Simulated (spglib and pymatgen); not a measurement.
Space group Pm-3n (No. 223); a = b = c = 4.7643 Å, α = β = γ = 90.00°

| atom | site | symmetry | x | y | z |
|---|---|---|---|---|---|
| V | 6c | -4m.2 | 0.0000 | 0.5000 | 0.2500 |
| Ga | 2a | m-3. | 0.0000 | 0.0000 | 0.0000 |

The cell is strained by -2 % along [100]; perpendicular directions and fractional coordinates are kept.

### Question
Give the symmetry of the changed crystal and its independent sites.

### Answer
Tetragonal, point group 4/mmm (order 16, from 48), Pearson symbol tP8. Geometry alone; nothing is said of energy. Sites in one of the equivalent settings:

Space group P4₂/mmc (No. 131); a = 4.7643 Å, b = 4.7643 Å, c = 4.6690 Å, α = 90.00°, β = 90.00°, γ = 90.00°

| atom | site | symmetry | x | y | z |
|---|---|---|---|---|---|
| V | 4k | m2m. | 0.2500 | 0.5000 | 0.5000 |
| V | 2e | -4m2 | 0.0000 | 0.0000 | 0.2500 |
| Ga | 2c | mmm. | 0.0000 | 0.5000 | 0.0000 |

Coordinates from mp-22568 of the Materials Project (computed, not measured). (spglib and pymatgen; tolerance 0.01 Å.)
